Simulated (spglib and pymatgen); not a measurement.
Film: K2NaNiF6, Fm-3m (No. 225), a = b = c = 8.3432 Å, α = β = γ = 90.00°.

Substrate: Si, Fd-3m, origin choice 1 (No. 227), a = b = c = 5.4437 Å, α = β = γ = 90.00°; face (111).

Task: Find a small coincidence cell for low-index faces of K2NaNiF6 on Si (111), and its misfit.

Result: This is not unique; one that fits is lattice matching after Zur and McGill, cells up to 250 Å², about 3 % in length and 1 % in angle, strain as put on the film; geometry alone, chemistry at the interface ignored.

```
film face  film meshes  substrate meshes  area (Å²)  side 1 (Å)  side 2 (Å)  angle (°)  strain 1 (%)  strain 2 (%)
---------  -----------  ----------------  ---------  ----------  ----------  ---------  ------------  ------------
(001)             none                 –          –           –           –          –             –             –
(110)                4                15      192.5       11.55       17.64       70.9          -2.1          -0.3
(111)                3                 7       89.8       10.18       10.18       60.0          -0.3          -0.3
(211)             none                 –          –           –           –          –             –             –
```

Si: The structure is the DFT-relaxed one (GGA, GGA+U or r2SCAN) of Materials Project entry mp-149.

The structure is the DFT-relaxed one (GGA, GGA+U or r2SCAN) of Materials Project entry mp-556757. Analysis: spglib and pymatgen, 0.01 Å.
